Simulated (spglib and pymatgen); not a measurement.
```cif
data_HCo4
_chemical_formula_sum 'Co4 H1'
_space_group_name_H-M_alt 'P-3m1'
_space_group_IT_number 164
_space_group_name_Hall '-P 3 2"'
_cell_length_a 2.51720
_cell_length_b 2.51720
_cell_length_c 8.09400
_cell_angle_alpha 90.000
_cell_angle_beta 90.000
_cell_angle_gamma 120.000
loop_
_atom_site_label
_atom_site_type_symbol
_atom_site_symmetry_multiplicity
_atom_site_Wyckoff_symbol
_atom_site_fract_x
_atom_site_fract_y
_atom_site_fract_z
_atom_site_occupancy
Co1 Co 2 d 0.66667 0.33333 0.13414 1
Co2 Co 2 d 0.33333 0.66667 0.37680 1
H1 H 1 a 0.00000 0.00000 0.00000 1
```

Which lines does a powder of this crystal give with neutron radiation (λ = 1.5401 Å)?

Simulated powder pattern, neutron, λ = 1.5401 Å (kinematic, ideal powder, no thermal factors, coherent scattering alone; the 30 strongest lines at most, above 1 %, up to 2θ = 90°):

| 2θ (°) | d (Å) | I/Imax (%) | hkl |
|---|---|---|---|
| 10.92 | 8.094 | 50 | (0001) |
| 21.94 | 4.047 | 14 | (0002) |
| 33.17 | 2.698 | 7.1 | (0003) |
| 41.37 | 2.180 | 56 | (1 0 -1 0) |
| 42.92 | 2.105 | 18 | (0 1 -1 1)+(1 0 -1 1) |
| 44.74 | 2.023 | 39 | (0004) |
| 47.31 | 1.919 | 100 | (0 1 -1 2)+(1 0 -1 2) |
| 54.02 | 1.696 | 11 | (1 0 -1 3)+(0 1 -1 3) |
| 62.56 | 1.483 | 1.5 | (0 1 -1 4)+(1 0 -1 4) |
| 72.67 | 1.300 | 12 | (1 0 -1 5)+(0 1 -1 5) |
| 75.44 | 1.259 | 11 | (1 1 -2 0) |
| 76.51 | 1.244 | 9.0 | (1 1 -2 1) |
| 79.69 | 1.202 | 9.6 | (1 1 -2 2) |
| 84.33 | 1.147 | 46 | (1 0 -1 6)+(0 1 -1 6) |
| 84.93 | 1.141 | 9.9 | (1 1 -2 3) |
| 89.90 | 1.090 | 18 | (2 0 -2 0) |

Coordinates from mp-1226072 of the Materials Project (computed, not measured). By spglib and pymatgen, symprec 0.01 Å.
